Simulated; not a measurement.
Input and output of a self-consistent single point for ZrO2 (P4_2/nmc, 6 atoms in the cell) (unnamed code).

Method: PBE (plane waves, PAW; the unnamed code).

The change in words: lattice scaled by 0.98. Reference geometry:
```
CELL_PARAMETERS angstrom
      3.56345     0.00000     0.00000
      0.00000     3.56345     0.00000
      0.00000     0.00000     5.17186
ATOMIC_POSITIONS crystal
  Zr 0.00000 0.00000 0.00000
  Zr 0.50000 0.50000 0.50000
  O  0.00000 0.50000 0.30177
  O  0.00000 0.50000 0.80177
  O  0.50000 0.00000 0.19823
  O  0.50000 0.00000 0.69823
```

Reference input (self-consistent single point, DFT, PBE, plane waves, default PAW files): kpoints.mp_grid.grid = 9 9 7; hamiltonian.xc = pbe; hamiltonian.pseudopotentials = {kind: paw} (the program's default PAW files); scf.occupations.method = fixed. This run's input differs from it in these lines:

```diff
@@ -2,5 +2,5 @@
   lattice:
-    - [3.563448, 0.000000, 0.000000]
-    - [0.000000, 3.563448, 0.000000]
-    - [0.000000, 0.000000, 5.171863]
+    - [3.492179, 0.000000, 0.000000]
+    - [0.000000, 3.492179, 0.000000]
+    - [0.000000, 0.000000, 5.068426]
   atoms:
```

Log, with long lists cut:

```
SCF iter   1: F=—  HF=-10647.232560 eV  |F-HF|=—  |Δ(HF+E_count)|=         —  Δρ=3.91e-3  dr2=2.24e-3  ethr=1.77e-3  ⟨swp⟩=4.3  Hψ=6734  notcnv=0  defer=136
all-band conjugate gradients solve this SCF's bands
preconditioner: auto → Resta (q_TF=auto, 2.616 Å⁻¹)
SCF iter   2: F=—  HF=-10647.232555 eV  |F-HF|=—  |Δ(HF+E_count)|=   5.17e-6  Δρ=2.01e-3  dr2=6.33e-4  ethr=4.66e-6  ⟨swp⟩=2.0  Hψ=3840  notcnv=0  defer=240
SCF iter   3: F=—  HF=-10647.232853 eV  |F-HF|=—  |Δ(HF+E_count)|=   2.98e-4  Δρ=3.58e-4  dr2=5.71e-5  ethr=1.32e-6  ⟨swp⟩=2.6  Hψ=3042  notcnv=0  defer=240
SCF iter   4: F=—  HF=-10647.232600 eV  |F-HF|=—  |Δ(HF+E_count)|=   2.53e-4  Δρ=9.43e-5  dr2=4.21e-6  ethr=1.19e-7  ⟨swp⟩=2.0  Hψ=2640  notcnv=0  defer=120
SCF iter   5: F=—  HF=-10647.232603 eV  |F-HF|=—  |Δ(HF+E_count)|=   3.02e-6  Δρ=2.50e-5  dr2=2.95e-7  ethr=8.77e-9  ⟨swp⟩=2.2  Hψ=2548  notcnv=0  defer=120
SCF iter   6: F=-10647.232604 eV  HF=-10647.232603 eV  |F-HF|=3.64e-8  |Δ(HF+E_count)|=   2.97e-7  Δρ=9.12e-6  dr2=2.88e-8  ethr=2.08e-10  ⟨swp⟩=9.9  Hψ=8422  notcnv=0
SCF 1 converged in 6 iterations: F = -10647.232604 eV  dr2 = 2.88e-8
Free energy (F): -10647.232604 eV
Internal energy: -10647.232604 eV  (E = F + TS)
E sigma→0 (E₀):  -10647.232604 eV
Fermi energy:    12.613666 eV
--- Forces (eV/Å), atoms counted from 1 ---
  atom   1  Zr     0.00000000     0.00000000     0.00000000
  atom   2  Zr     0.00000000     0.00000000     0.00000000
  atom   3  O      0.00000000     0.00000000    -0.52160123
  atom   4  O      0.00000000     0.00000000    -0.52160123
  atom   5  O      0.00000000     0.00000000     0.52160123
  atom   6  O      0.00000000     0.00000000     0.52160123
--- Stress (GPa, compression-positive) ---
       31.821595       0.000000       0.000000
        0.000000      31.821595       0.000000
        0.000000       0.000000      28.138343
  P = ⅓ Tr σ = 30.5938 GPa (305.938 kbar)
  The stress holds the Pulay correction. Without it, at fixed plane waves, as pw.x and ABINIT print it: P = 29.7596 GPa
```

The run converged in 6 iterations. Against the reference run the free energy goes up by 83.1 meV/atom, the pressure goes from 11.72 to 30.59 GPa, the largest force goes from 0.157 to 0.522 eV/Å and the gap on the mesh goes from 4.149 to 4.316 eV.

The starting cell comes from a database of computed structures (which also holds hypothetical and non-ambient phases and stackings), without a prior relaxation at this level. Its lattice was rescaled by a random factor within 2.5 % of one. For this run, on top of that: lattice scaled by 0.98. With a pressure of about 31 GPa the cell is away from its equilibrium volume at this level. The unnamed code's pressure includes its estimate of the finite-basis (Pulay) stress. Without the estimate this run gives 29.76 GPa.

Keys are those of the unnamed code.
